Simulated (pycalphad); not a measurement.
**Solubility of Ti in BCC_A2 Fe**

Computed with pycalphad from the COST 507 light-alloy database (1999), at 1 atm. The data set is of 1999 and partly superseded. Diffusion is slow at the low end, where real alloys seldom reach equilibrium.

Each column gives the Ti content (at.%) of the matrix in two-phase equilibrium with that one phase alone, all others suspended, so the columns of phases that are not stable there are metastable solubilities; "dissolved" means that the alloy named is a single phase.

```csv
T (K),against LAVES_C14,stable phases of Fe-15Ti (at.%)
500,0.062,BCC_A2 + LAVES_C14
680,0.33,BCC_A2 + LAVES_C14
850,0.92,BCC_A2 + LAVES_C14
1030,2.4,BCC_A2 + LAVES_C14
1200,4.3,BCC_A2 + LAVES_C14
1380,6.7,BCC_A2 + LAVES_C14
1560,9.8,BCC_A2 + LAVES_C14
```

### Question
Fit ln x(Ti) against 1/T for the solubility against LAVES_C14 (mole fractions, points under 5 at.%).

### Answer
The slope gives Q ≈ 30 kJ per mole of dissolved Ti, with a prefactor of about 0.77; the line misses the points by up to 18 %.

Database names, with the compositions (at.%) that they take in these runs: LAVES_C14: Fe 67-73 Ti 27-33. BCC_A2 is bcc.
